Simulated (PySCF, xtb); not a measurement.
Zr(OH)4 (H4O4Zr), SMILES [OH][Zr]([OH])([OH])[OH], multiplicity 1. One conformer was computed; it need not be the lowest.

Harmonic wavenumbers (cm⁻¹) from GFN2-xTB in xtb 6.7.1 at its own minimum, in rising order: 73, 92, 96, 98, 138, 189, 190, 200, 270, 432, 450, 451, 463, 521, 542, 556, 556, 3517, 3520, 3523, 3526.

**Question.** What does PBE-D3(BJ)/def2-SVP run with PySCF 2.14.0 give at its own minimum? (The exact figures need the calculation; the answer reports its results.)

**Answer.** 108, 108, 108, 163, 163, 163, 168, 168, 218, 218, 254, 254, 254, 696, 699, 699, 699, 3892, 3892, 3892, 3897. Paired by order, the mean absolute difference is 153 cm⁻¹ and the zero-point energies are 27.7 and 29.6 kcal/mol.
